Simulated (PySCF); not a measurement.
Computed IR spectrum (relative IR intensity) of a molecule C3H3BO3. Geometry: PBE0-D3(BJ)/def2-SVP. The values are those of a single conformer. Level of theory: PBE0-D3(BJ)/def2-SVP (PySCF). Frequencies are harmonic and unscaled.

ν (cm⁻¹): 295 (w), 430 (w), 526 (m), 727 (vw), 892 (w), 965 (vs), 1164 (m), 1269 (m), 1562 (vs), 1778 (w), 1928 (m), 3926 (m) (against the strongest line: vs over 80 %, s over 45 %, m over 15 %, w over 4 %, vw less)

### Question
Which molecule gave these data?
A. O=C1OC=CB1O
B. O=CB1COC1=O
C. C=C1OB(O)C1=O
D. O=C(O)B1C=CO1

### Answer
C, C=C1OB(O)C1=O
